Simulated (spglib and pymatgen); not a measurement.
**FeGe2: one structure**

FeGe2: tetragonal, a = 5.9191 Å, b = 5.9191 Å, c = 4.9028 Å, α = 90.00°, β = 90.00°, γ = 90.00°.

Question: Give the spacings of the planes (-1 3 2) and (102) and the angle between them.

Answer: d(-1 3 2) = 1.488 Å, d(102) = 2.265 Å, angle between normals 62.3°; both lie in the zone [6 4 -3].

Question: Compute d for (2 3 -2) and (112) and their interplanar angle.

Answer: d(2 3 -2) = 1.364 Å, d(112) = 2.115 Å, angle between normals 93.9°; both lie in the zone [8 -6 -1].

Question: Give the spacings of the planes (0 3 -1) and (331) and the angle between them.

Answer: d(0 3 -1) = 1.830 Å, d(331) = 1.342 Å, angle between normals 58.1°; both lie in the zone [2 -1 -3].

The structure is the DFT-relaxed one (GGA, GGA+U or r2SCAN) of Materials Project entry mp-21117. (spglib and pymatgen; tolerance 0.01 Å.)
